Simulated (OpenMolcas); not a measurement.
System: [EuBr6]4-, a model complex in vacuum: octahedral, Eu–Br 3.17 Å; shape imposed, not necessarily the one it adopts.

```xyz
7

Eu     0.0000     0.0000     0.0000
Br     3.1660     0.0000     0.0000
Br    -3.1660     0.0000     0.0000
Br     0.0000     3.1660     0.0000
Br     0.0000    -3.1660     0.0000
Br     0.0000     0.0000     3.1660
Br     0.0000     0.0000    -3.1660
```

Total charge -4.

Problem. Write the OpenMolcas input for a CASSCF on the 4f orbitals of Eu, averaged over all states of the highest spin that this space holds, in ANO-RCC-VDZP on Eu and ANO-RCC-VDZ on Br with RICD, no symmetry, and integrals for a later spin-orbit step. Starting orbitals come from a file.

Solution. Eu2+ has 7 active electrons in 7 orbitals; the highest spin is the octet, with 1 state.

```
&GATEWAY
Coord
7
Angstrom
Eu     0.000000     0.000000     0.000000
Br     3.166000     0.000000     0.000000
Br    -3.166000     0.000000     0.000000
Br     0.000000     3.166000     0.000000
Br     0.000000    -3.166000     0.000000
Br     0.000000     0.000000     3.166000
Br     0.000000     0.000000    -3.166000
Basis = Eu.ANO-RCC-VDZP, Br.ANO-RCC-VDZ
Group = NoSym
NoMove
RICD
AMFI
AngMom = 0.0 0.0 0.0
&SEWARD
* start.h5: active orbitals start as Eu1 4f, inactive ones as the lowest guess orbitals orthogonal to them
&RASSCF
FileOrb = start.h5
Spin = 8
NActEl = 7 0 0
Inactive = 135
RAS2 = 7
CIRoot = 1 1 1
Iter = 200 100
OrbListing = nothing
PrWf = 0.1
```

This input converged in 14 iterations.
